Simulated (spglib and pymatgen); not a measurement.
This cell was written in a non-standard basis with a shifted origin.

```yaml
crystal:
  lattice:
    - [-3.40384, -6.14213, 9.35557]
    - [-1.29122, -8.62620, 8.49336]
    - [-0.23494, -6.13819, 10.51110]
  atoms:
    - { symbol: B, position: [0.01028, 0.90937, 0.03653] }
    - { symbol: B, position: [0.51028, 0.90937, 0.03653] }
    - { symbol: Nb, position: [0.94383, 0.24270, 0.36987] }
    - { symbol: Nb, position: [0.07672, 0.57604, 0.70320] }
    - { symbol: Nb, position: [0.77716, 0.57604, 0.70320] }
    - { symbol: Nb, position: [0.24339, 0.24270, 0.36987] }
    - { symbol: S, position: [0.59361, 0.24270, 0.36987] }
    - { symbol: S, position: [0.42694, 0.57604, 0.70320] }
```

Q: Find the space group, the conventional cell and the occupied Wyckoff positions.

A: Hexagonal, point group 6/mmm, Pearson symbol hP8; the primitive cell holds 8 atoms. Sites, in one of the equivalent choices of origin:

Space group P6₃/mmc (No. 194); a = b = 3.3730 Å, c = 11.6978 Å, α = β = 90.00°, γ = 120.00°

| atom | site | symmetry | x | y | z |
|---|---|---|---|---|---|
| Nb | 4f | 3m. | 0.3333 | 0.6667 | 0.1002 |
| B | 2a | -3m. | 0.0000 | 0.0000 | 0.0000 |
| S | 2d | -6m2 | 0.6667 | 0.3333 | 0.2500 |

Structure: Materials Project mp-2647093, relaxed with DFT. (spglib and pymatgen; tolerance 0.01 Å.)
